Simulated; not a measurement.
# Convergence test for a (100) slab of MgTe (parent structure as set up here; 8 atoms in the cell)

```
CELL_PARAMETERS angstrom
      4.08387     0.00000     0.00000
      0.00000     4.82435     0.00000
      0.00000     0.00000    24.87820
ATOMIC_POSITIONS crystal
  Mg 0.24269 0.13770 0.31667
  Mg 0.77302 0.64858 0.43995
  Mg 0.72055 0.86376 0.67798
  Mg 0.26749 0.38767 0.55909
  Te 0.25260 0.47367 0.66888
  Te 0.74776 0.98973 0.57192
  Te 0.74837 0.49007 0.33669
  Te 0.24751 0.00880 0.42883
```

Method: LDA (PW92), default PAW files made with PBE (plane waves).

The starting cell was generated: these elements placed on a structure prototype, without a prior relaxation; it need not be a known phase or ordering of this composition. The slab is cut from that crystal, and its faces are unrelaxed. Its atoms were displaced at random. Spin polarisation is off, though cut faces can carry moments. In the base run, forces exceed 1 eV/Å.

Held fixed: kpoints.mp_grid.grid = 4 4 1; hamiltonian.xc = lda; hamiltonian.pseudopotentials = {kind: paw} (the program's default PAW files); scf.occupations.method = cold; scf.occupations.width = 0.1 eV.

ΔF is the free energy per atom less that of the last row (840 eV).

The series runs over basis.ecutwfc = 170 eV; 210 eV; 250 eV; 295 eV; 335 eV; 380 eV; 420 eV; 485 eV; 545 eV; 630 eV; 735 eV; 840 eV.

### Question
From which setting on does the largest force stay within 0.02 eV/Å of the last one?

### Answer
From basis.ecutwfc = 250 eV on; the one before it is off by 0.076 eV/Å. The value it settles on is 1.527 eV/Å at this level of theory and with the other settings as held.

### Question
From which setting on does the energy stay within 1 meV/atom of the last one?

### Answer
From basis.ecutwfc = 420 eV on; the one before it is off by 1.4 meV/atom.

```tsv
basis.ecutwfc	ΔF (meV/atom)	largest force (eV/Å)	plane waves	iterations
170 eV	15275.7	2.062	2447	10
210 eV	2989.2	1.450	3417	9
250 eV	500.8	1.537	4411	8
295 eV	49.6	1.525	5643	8
335 eV	5.0	1.527	6841	8
380 eV	1.39	1.527	8253	8
420 eV	0.82	1.527	9547	8
485 eV	0.27	1.527	11931	8
545 eV	0.20	1.527	14079	8
630 eV	0.09	1.527	17571	8
735 eV	0.03	1.527	22059	8
840 eV	0.00	1.527	27153	8
```

Keys are those of the program.
